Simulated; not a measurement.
Spin states of Al(Me)3(OH2), started from a rough parent molecule geometry. Each multiplicity (1, 3) was relaxed separately from this start (or a copy with other small noise):

```xyz
16

Al     0.0884    -0.1342    -0.1048
C      1.1143     1.3902    -0.9363
H      1.8218     1.0322    -1.7050
H      1.7429     1.9210    -0.2728
H      0.4896     2.1326    -1.4257
C      1.0605    -1.1049     1.3206
H      1.4213    -0.5332     2.2060
H      1.9536    -1.6112     0.8964
H      0.4866    -1.9118     1.7932
C     -1.3307    -1.0238    -1.1820
H     -1.9681    -0.3657    -1.7347
H     -2.0052    -1.6725    -0.5370
H     -0.8912    -1.7787    -1.8492
O     -1.1039     0.9771     1.0613
H     -2.0803     0.9781     0.9046
H     -0.7995     1.7047     1.5654
```

Charge 0. Energies are electronic, without zero-point terms. Runs at multiplicity 5 are not shown (unconverged, doubtful or too high), so this orders the listed states alone. The multiplicity alone is fixed; the spatial state is the one that the search reached.

Results with PBE0/def2-TZVP (unrestricted):

| state | ΔE (kcal/mol) | <S²> | point group | bonding | Hessian |
|---|---|---|---|---|---|
| singlet | 0.0 | 0.00 | Cs | same bonds, four-coordinate with largest angles of 118° and 118° | minimum |
| triplet | 80.2 | 2.01 | C1 | complex of C2H8AlO + CH3 (closest contact C···H 2.1 Å) | very flat minimum (lowest mode 18 cm⁻¹; its symmetry is not resolved) |

- singlet: distances Al1–C2 1.981 Å, Al1–C6 1.969 Å, Al1–C10 1.981 Å, Al1–O14 2.061 Å; angles at Al1 96, 96, 103, 118, 118, 118°.
- triplet: distances Al1–C6 1.988 Å, Al1–C10 1.990 Å, Al1–O14 2.051 Å; angles at Al1 94, 99, 117°.

triplet: On the way the run lingered on a plateau 19.4 kcal/mol above its end.
triplet: Which piece holds the spin is not read from the run.
triplet: Distances between the pieces and their soft modes are only loosely converged.
